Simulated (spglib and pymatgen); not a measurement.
Na3Hf2Si2PO12: monoclinic, a = 15.8602 Å, b = 9.1182 Å, c = 9.1200 Å, α = 90.00°, β = 124.82°, γ = 90.00°.

Question: Compute d for (1 -1 1) and (312) and their interplanar angle.

Answer: d(1 -1 1) = 4.589 Å, d(312) = 2.199 Å, angle between normals 44.5°; both lie in the zone [-3 1 4].

Question: Give the spacings of the planes (320) and (3 -2 1) and the angle between them.

Answer: d(320) = 3.144 Å, d(3 -2 1) = 2.547 Å, angle between normals 79.6°; both lie in the zone [2 -3 -12].

Question: Compute d for (-2 2 3) and (3 -1 -1) and their interplanar angle.

Answer: d(-2 2 3) = 2.485 Å, d(3 -1 -1) = 4.573 Å, angle between normals 123.5°; both lie in the zone [1 7 -4].

The structure is the DFT-relaxed one (GGA, GGA+U or r2SCAN) of Materials Project entry mp-2713249. By spglib and pymatgen, symprec 0.01 Å.
